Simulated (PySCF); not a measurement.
Gas-phase reaction: 2 NH3 + 2 SiHF2 = SiH2(NH2)2 + SiF4 + H2

Energies from PySCF (xtb for GFN2), thermal terms from the rigid-rotor harmonic-oscillator model, ideal gas at 1 bar. † marks an energy on the PBE0/def2-TZVP geometry and frequencies; other levels use their own. MP2 and CCSD(T) freeze the core. Open shells (unrestricted): SiHF2 (multiplicity 2); the rest are closed-shell singlets. GFN2 has no spin-polarisation term. B3LYP is the form with VWN-RPA correlation. SiHF2, SiH2(NH2)2: computed as isolated molecules; such fragments, hydroxides, amides, oligomers or adducts are transient or little studied in the gas. MP2 isn't extrapolated to the basis-set limit. CCSD(T) isn't extrapolated to the basis-set limit.

```json
[
 {"level": "B3LYP/def2-TZVP†", "ΔH°(298 K), kJ": "-452"},
 {"level": "BLYP/def2-TZVP†", "ΔH°(298 K), kJ": "-425"},
 {"level": "CCSD(T)/def2-TZVPP†", "ΔH°(298 K), kJ": "-491"},
 {"level": "GFN2-xTB", "ΔH°(298 K), kJ": "-453"},
 {"level": "MP2/def2-SVP†", "ΔH°(298 K), kJ": "-476"},
 {"level": "PBE/def2-TZVP†", "ΔH°(298 K), kJ": "…"},
 {"level": "PBE0/def2-QZVP†", "ΔH°(298 K), kJ": "-451"},
 {"level": "PBE0/def2-TZVP", "ΔH°(298 K), kJ": "…"},
 {"level": "LDA/def2-TZVP†", "ΔH°(298 K), kJ": "…"},
 {"level": "ωB97M-V/def2-TZVP†", "ΔH°(298 K), kJ": "…"},
 {"level": "ωB97X-V/def2-TZVP†", "ΔH°(298 K), kJ": "-492"}
]
```

**Question.** What belongs in the gaps?

**Answer.** 
- PBE/def2-TZVP†, ΔH°(298 K), kJ: -435
- PBE0/def2-TZVP, ΔH°(298 K), kJ: -457
- LDA/def2-TZVP†, ΔH°(298 K), kJ: -505
- ωB97M-V/def2-TZVP†, ΔH°(298 K), kJ: -502
